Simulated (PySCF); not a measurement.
Gas-phase reaction: SeF₆ + GeHF₃ → GeSe + 4 F₂ + HF

Computed with PySCF and rigid-rotor harmonic-oscillator thermochemistry at 1 bar. † marks an energy on the PBE0/def2-TZVP geometry and frequencies; other levels use their own. CCSD(T) freezes the core. 6-31G* has spherical d functions here. All species are closed-shell singlets. B3LYP is the form with VWN-RPA correlation. Ge, Se: all electrons, no relativistic terms. GeHF₃: computed as isolated molecules; such fragments, hydroxides, amides, oligomers or adducts are transient or little studied in the gas. CCSD(T) isn't extrapolated to the basis-set limit. The harmonic model lacks anharmonicity and excited electronic states, which grow with temperature; levels with a mode under 35 cm⁻¹ are left out.

ΔH° and ΔS° at 298 K: B3LYP/6-31G* 1778 kJ, 615 J/K; B3LYP/def2-TZVP† 1833 kJ, 620 J/K; BLYP/def2-TZVP† 1717 kJ, 620 J/K; CCSD(T)/def2-SVP† 1761 kJ, 620 J/K.

Problem. With the heat capacities included, give log10 K (1 bar) at 600, 1000, 1600, 1800, 2000 K from B3LYP/6-31G*, B3LYP/def2-TZVP†, BLYP/def2-TZVP†, CCSD(T)/def2-SVP†.

Solution. 
```json
[
 {"T (K)": "600", "B3LYP/6-31G*": "-122.8", "B3LYP/def2-TZVP†": "-127.3", "BLYP/def2-TZVP†": "-117.2", "CCSD(T)/def2-SVP†": "-121.0"},
 {"T (K)": "1000", "B3LYP/6-31G*": "-61.3", "B3LYP/def2-TZVP†": "-63.9", "BLYP/def2-TZVP†": "-57.8", "CCSD(T)/def2-SVP†": "-60.1"},
 {"T (K)": "1600", "B3LYP/6-31G*": "-27.1", "B3LYP/def2-TZVP†": "-28.6", "BLYP/def2-TZVP†": "-24.8", "CCSD(T)/def2-SVP†": "-26.2"},
 {"T (K)": "1800", "B3LYP/6-31G*": "-20.8", "B3LYP/def2-TZVP†": "-22.1", "BLYP/def2-TZVP†": "-18.8", "CCSD(T)/def2-SVP†": "-20.0"},
 {"T (K)": "2000", "B3LYP/6-31G*": "-15.8", "B3LYP/def2-TZVP†": "-17.0", "BLYP/def2-TZVP†": "-14.0", "CCSD(T)/def2-SVP†": "-15.1"}
]
```
